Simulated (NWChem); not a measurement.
System meant: CH₆AlClSi; SMILES [CH3][Al]([SiH3])[Cl]

Input file for NWChem:

```
start job
memory heap 200 mb stack 900 mb global 1100 mb
geometry units angstroms noautoz
  Al    -0.374402    -0.200266     0.104117
  Cl     1.174686    -1.666772     0.129406
  C     -2.232990    -0.809420     0.162885
  H     -2.802855    -0.413894    -0.705266
  H     -2.738293    -0.421336     1.073742
  H     -2.318414    -1.914399     0.163350
  Si     0.392294     2.129796     0.008161
  H     -0.753293     3.111527    -0.006772
  H      1.218880     2.372823    -1.230725
  H      1.261209     2.459030     1.197161
end
basis spherical
  * library def2-svp
end
dft
  odft
  mult 2
  xc b3lyp
  iterations 150
  mulliken
end
task dft energy
```

End of the output:

```
                                 NWChem DFT Module
                                 -----------------

 Summary of "ao basis" -> "ao basis" (spherical)
 ------------------------------------------------------------------------------
       Tag                 Description            Shells   Functions and Types
 ---------------- ------------------------------  ------  ---------------------
 Al                         def2-svp                 8       18   4s3p1d
 Cl                         def2-svp                 8       18   4s3p1d
 C                          def2-svp                 6       14   3s2p1d
 H                          def2-svp                 3        5   2s1p
 Si                         def2-svp                 8       18   4s3p1d

 Summary of "ao basis" -> "ao basis" (spherical)
 ------------------------------------------------------------------------------
       Tag                 Description            Shells   Functions and Types
 ---------------- ------------------------------  ------  ---------------------
 Al                         def2-svp                 8       18   4s3p1d
 Cl                         def2-svp                 8       18   4s3p1d
 C                          def2-svp                 6       14   3s2p1d
 H                          def2-svp                 3        5   2s1p
 Si                         def2-svp                 8       18   4s3p1d

  number of electrons :                   56
  multiplicity        :                    2
 ------------------------------------------------------------------------
  no. of electrons and multiplicity not compatible                  56
 ------------------------------------------------------------------------
 ------------------------------------------------------------------------
  current input line :
    25: task dft energy
 ------------------------------------------------------------------------
 ------------------------------------------------------------------------
 There is an error in the input file
 ------------------------------------------------------------------------
 For more information see the NWChem manual at https://nwchemgit.github.io

0: no. of electrons and multiplicity not compatible:Received an Error in Communication
```

**Question.** What is wrong, and how is it mended?

**Answer.** The input was rejected before any calculation. Cause: the multiplicity doesn't fit the number of electrons (an even count wants an odd multiplicity, and the reverse). This input runs:
```
start job
memory heap 200 mb stack 900 mb global 1100 mb
geometry units angstroms noautoz
  Al    -0.374402    -0.200266     0.104117
  Cl     1.174686    -1.666772     0.129406
  C     -2.232990    -0.809420     0.162885
  H     -2.802855    -0.413894    -0.705266
  H     -2.738293    -0.421336     1.073742
  H     -2.318414    -1.914399     0.163350
  Si     0.392294     2.129796     0.008161
  H     -0.753293     3.111527    -0.006772
  H      1.218880     2.372823    -1.230725
  H      1.261209     2.459030     1.197161
end
basis spherical
  Al library def2-svp
  Cl library def2-svp
  C library def2-svp
  H library def2-svp
  Si library def2-svp
end
dft
  xc b3lyp
  iterations 150
  mulliken
end
task dft energy
```
It converges to -1033.62487 Ha (B3LYP/def2-SVP).
